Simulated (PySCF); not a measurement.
GeH₈N₂Si, SMILES [NH]([SiH2]N)[GeH3].

Geometry: B3LYP-D3(BJ)/def2-SVP. This is a generated structure with no PubChem entry under its InChIKey; it may be hypothetical. Other conformers were not sampled.

Method: CAM-B3LYP/def2-TZVP in PySCF.

```yaml
total_energy: -2481.00582 hartree
highest_occupied_level: -8.50 eV
lowest_empty_level: 1.39 eV
orbital_gap: 9.89 eV
dipole_moment: 1.14 D
quadrupole, principal values (traceless, Buckingham form, about the centre of nuclear charge): -3.73, -2.57, 6.30 D·Å
mean_static_polarisability: 70.6 bohr³ (10.46 Å³)
polarisability_principal_values: 62.0, 65.9, 84.0 bohr³
```
